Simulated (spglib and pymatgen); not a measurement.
This cell was written in a non-standard basis with a shifted origin.

```
MnCd4Te5
1.0
  -10.81745     7.67350    -6.01742
   -8.01669    -5.60110     7.26890
    7.36866    -1.24515     2.79019
Cd Mn Te
4 1 5
Direct
  0.84121   0.26226   0.39081
  0.84195   0.46438   0.99717
  0.84057   0.06088   0.79303
  0.84895   0.66576   0.60767
  0.84317   0.86332   0.19717
  0.08726   0.15491   0.58772
  0.09317   0.36332   0.19717
  0.08463   0.76569   0.38850
  0.11486   0.57173   0.83818
  0.08593   0.96095   0.97428
```

Reduce this cell to its standard setting and name the space group.

Tetragonal, point group -4, Pearson symbol tI20; the primitive cell holds 10 atoms. Sites, in one of the equivalent choices of origin:

Space group I-4 (No. 82); a = 10.298 Å, b = 10.298 Å, c = 6.513 Å, α = 90.00°, β = 90.00°, γ = 90.00°

| atom | site | symmetry | x | y | z |
|---|---|---|---|---|---|
| Mn | 2c | -4.. | 0.0000 | 0.5000 | 0.2500 |
| Cd | 8g | 1 | 0.2018 | 0.1007 | 0.2484 |
| Te | 8g | 1 | 0.0970 | 0.3054 | 0.0079 |
| Te | 2b | -4.. | 0.0000 | 0.0000 | 0.5000 |

The structure is the DFT-relaxed one (GGA, GGA+U or r2SCAN) of Materials Project entry mp-1221733. Analysis: spglib and pymatgen, 0.01 Å.
